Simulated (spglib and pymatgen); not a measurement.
# Y3Al7Cu2: a form to analyse

```cif
data_Al21Cu6Y9
_chemical_formula_sum 'Y9 Al21 Cu6'
_space_group_name_H-M_alt 'R-3m :H'
_space_group_IT_number 166
_space_group_name_Hall '-R 3 2"'
_cell_length_a 5.47235
_cell_length_b 5.47235
_cell_length_c 25.32383
_cell_angle_alpha 90.000
_cell_angle_beta 90.000
_cell_angle_gamma 120.000
loop_
_atom_site_label
_atom_site_type_symbol
_atom_site_symmetry_multiplicity
_atom_site_Wyckoff_symbol
_atom_site_fract_x
_atom_site_fract_y
_atom_site_fract_z
_atom_site_occupancy
Y1 Y 3 a 0.00000 0.00000 0.00000 1
Y2 Y 6 c 0.00000 0.00000 0.14215 1
Al1 Al 18 h 0.50288 0.00577 0.07819 1
Al2 Al 3 b 0.00000 0.00000 0.50000 1
Cu1 Cu 6 c 0.00000 0.00000 0.33528 1
```

Q: Which lines does a powder of this crystal give with Co Kα radiation (λ = 1.79026 Å)?

A: Simulated powder pattern, Co Kα, λ = 1.79026 Å (kinematic, ideal powder, no thermal factors, no anomalous dispersion; the 30 strongest lines at most, above 1 %, up to 2θ = 90°):

```tsv
2θ (°)	d (Å)	I/Imax (%)	hkl
12.17	8.441	6.9	(0003)
22.16	4.658	6.0	(1 0 -1 1)
24.49	4.221	20	(0006)
27.29	3.794	11	(1 0 -1 4)
36.27	2.876	25	(1 0 -1 7)
38.19	2.736	70	(1 1 -2 0)
39.76	2.632	21	(0 1 -1 8)
44.59	2.359	19	(0 2 -2 1)
45.89	2.296	100	(1 1 -2 6)
47.25	2.234	5.2	(1 0 -1 10)
47.58	2.219	8.8	(0 2 -2 4)
49.30	2.146	6.5	(2 0 -2 5)
50.20	2.110	9.2	(0 0 0 12)
51.22	2.071	7.3	(0 1 -1 11)
54.30	1.962	12	(1 1 -2 9)
63.97	1.690	4.5	(0 1 -1 14)
64.04	1.688	5.6	(0 0 0 15)
64.78	1.671	4.8	(1 1 -2 12)
67.78	1.605	8.9	(2 1 -3 7)
69.03	1.580	12	(3 0 -3 0)
70.09	1.559	7.4	(1 2 -3 8)
73.00	1.505	4.4	(0 2 -2 13)
74.46	1.479	24	(3 0 -3 6)+(0 3 -3 6)
77.01	1.438	9.5	(2 0 -2 14)
77.07	1.437	11	(1 1 -2 15)
78.57	1.414	4.6	(1 2 -3 11)
81.06	1.377	3.6	(0 3 -3 9)+(3 0 -3 9)
81.73	1.368	19	(2 2 -4 0)
86.91	1.301	3.9	(2 2 -4 6)
89.38	1.273	4.2	(1 2 -3 14)
```

Coordinates from mp-865990 of the Materials Project (computed, not measured). By spglib and pymatgen, symprec 0.01 Å.
